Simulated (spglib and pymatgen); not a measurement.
ZnPPt5 in P4/mmm

Space group P4/mmm (No. 123); a = b = 3.892 Å, c = 6.944 Å, α = β = γ = 90.00°

```
atom  site  symmetry       x       y       z
----  ----  --------  ------  ------  ------
Zn      1c     4/mmm  0.5000  0.5000  0.0000
P       1b     4/mmm  0.0000  0.0000  0.5000
Pt      4i      2mm.  0.0000  0.5000  0.2908
Pt      1a     4/mmm  0.0000  0.0000  0.0000
```

### Question
Expand the sites to the full conventional cell.

### Answer
7 atoms, in fractional coordinates:

```csv
atom,x,y,z
Zn,0.5000,0.5000,0.0000
P,0.0000,0.0000,0.5000
Pt,0.0000,0.5000,0.2908
Pt,0.0000,0.5000,0.7092
Pt,0.5000,0.0000,0.2908
Pt,0.5000,0.0000,0.7092
Pt,0.0000,0.0000,0.0000
```

Coordinates from mp-1025272 of the Materials Project (computed, not measured). By spglib and pymatgen, symprec 0.01 Å.
